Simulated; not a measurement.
# Lattice dynamics of (ZnTe)2(CdSe)1 [001] superlattice, started as zinc blende

Wanted: vibrations and spectra of (ZnTe)2(CdSe)1 [001] superlattice, started as zinc blende; the cell is already relaxed.

Calculated with an electronic-structure code; DFT PBE, scalar-relativistic, plane waves, PAW.

The structure was built from a prototype and need not be the compound's stable phase.

## 1. The starting structure

Symmetry: Imm2, No. 44, orthorhombic system. The conventional cell has a = 4.350 Å, b = 4.378 Å, c = 18.607 Å, α = 90.00°, β = 90.00°, γ = 90.00°. Nearest to Cd lie 2 Se at 2.69 Å and 2 Te at 2.83 Å. Nearest to Se lie 2 Zn at 2.55 Å and 2 Cd at 2.69 Å. Nearest to Te lie 4 Zn at 2.67 Å. Te has 2 Zn at 2.67 Å and 2 Cd at 2.83 Å nearest. Nearest to Zn lie 2 Se at 2.55 Å and 2 Te at 2.67 Å. Nearest to Zn lie 4 Te at 2.67 Å. Farther neighbours and most contacts between anions are not listed.

Coordinates:

```cif
data_structure
_symmetry_space_group_name_H-M 'P 1'
_symmetry_Int_Tables_number 1
_cell_length_a 4.3783
_cell_length_b 4.3497
_cell_length_c 9.8019
_cell_angle_alpha 102.820
_cell_angle_beta 77.095
_cell_angle_gamma 90.000
_cell_volume 177.18
loop_
_atom_site_label
_atom_site_type_symbol
_atom_site_fract_x
_atom_site_fract_y
_atom_site_fract_z
_atom_site_occupancy
Cd1 Cd 0.65842 0.34158 0.68317 1
Se2 Se 0.07424 0.42576 0.85153 1
Te3 Te 0.42100 0.07900 0.15800 1
Te4 Te 0.75563 0.74437 0.48873 1
Zn5 Zn 0.00313 0.99687 0.99373 1
Zn6 Zn 0.33758 0.66242 0.32485 1
```

## 2. Zone-centre response

The cell comes from relaxations at this level that are not shown. The zone centre is the only wavevector solved here; it holds the modes that light can see, as far as symmetry allows. No field response is asked.

The input, input.yaml:

```yaml
crystal:
  lattice:
    - [3.0959379079, 3.0959379079, 0.0]
    - [-3.0757228235, 3.0757228235, 0.0]
    - [3.0858303657, 0.0101075421, 9.3034506656]
  atoms:
    - { symbol: Cd, position: [0.6584166224, 0.3415833776, 0.6831667552] }
    - { symbol: Se, position: [0.0742368415, 0.4257631585, 0.8515263169] }
    - { symbol: Te, position: [0.4210016007, 0.0789983993, 0.1579967986] }
    - { symbol: Te, position: [0.7556339931, 0.7443660069, 0.4887320139] }
    - { symbol: Zn, position: [0.003134766, -0.003134766, -0.0062695321] }
    - { symbol: Zn, position: [0.3375761763, 0.6624238237, 0.3248476475] }
kpoints:
  mp_grid: { grid: [8, 8, 8] }
hamiltonian:
  xc: pbe
scf:
  occupations: { method: fixed }
output:
  eigenvalues: true
phonons:
  method: dfpt
```

The run is started by

```sh
dft run input.yaml --threads 8 --pin off --max-ram 14336MiB --backend cpu --events-out ev --progress --plain --runs-dir out
```

The runs that follow: another isotope, element Cd, natural mass 112.414 amu; another isotope, element Se, natural mass 78.971 amu; isotope substitution, element Te, natural mass 127.6 amu; isotope substitution, element Zn, natural mass 65.38 amu. Settings of the main run: cutoff 420 eV, 8×8×8 k-mesh, fixed occupations.

**Question.** What will these runs give for the highest optical mode at the zone centre?

The structure is stable against zone-centre distortions, since no mode there is imaginary; other wavevectors were not solved, so zone-boundary instabilities are untested. Without the field, the optical modes at Γ span 43 to 188 cm⁻¹. No dispersion was computed.

* volume per atom: 29.5 Å³
* gap on the k-mesh: 0.626 eV
* highest optical mode at the zone centre (no LO-TO term): 188 cm⁻¹
* lowest optical zone-centre mode: 42.9 cm⁻¹
* imaginary modes at Γ (the only wavevector solved): none

Spin-orbit coupling is left out, which can matter for the heavy elements here. The starting cell was built on a prototype and not taken from a measurement, so the phase need not exist. These are harmonic frequencies at zero temperature: anharmonic shifts, linewidths and thermal expansion are left out.

Wall times in the study that this comes from, which may hold more runs than are used here (PBE, Zn2CdTe2Se, 6 atoms, cutoff 420 eV), all on 8 threads of Arm Neoverse V2, shared host:

| run | k-mesh | runs | wall time |
| --- | --- | --- | --- |
| SCF | 4×4×4 | 1 | 2.1 s |
| cell relaxation | 6×6×6 | 2 | 25 to 28 s each |
| cell relaxation | 8×8×8 | 1 | 69 s |
| DFPT phonons | 8×8×8 | 1 | 9.8 min |

[Logs are printed without paths, hosts, clocks, repeated set-up lines and the standing remarks that a program may print on its own settings, such as how far it seeks lower states.]

[Hosts, paths, dates, database ids (printed as entryN), source tags and the programs' standing remarks are cut or masked in the printed files.]
